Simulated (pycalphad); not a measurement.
Computed with pycalphad from the COST 507 light-alloy database (1999), at 1 atm. These are 1990s assessments: newer ones move some temperatures and phases. Amounts are mole fractions of atoms.

Q: Give the equilibrium state of Li-18.98Al (at.%) at 277 °C.

A: AL4LI9, fraction 0.544, with 30.8 Al at.%; LIQUID, fraction 0.456, with 4.9 Al at.%.

Q: Give the equilibrium state of Li-18.98Al (at.%) at 452 °C.

A: LIQUID, fraction 0.904, with 16.7 Al at.%; AL2LI3, fraction 0.096, with 40.0 Al at.%.

Database names, with the compositions (at.%) that they take in these runs: AL2LI3: Li 60 Al 40; AL4LI9: Li 69 Al 31.
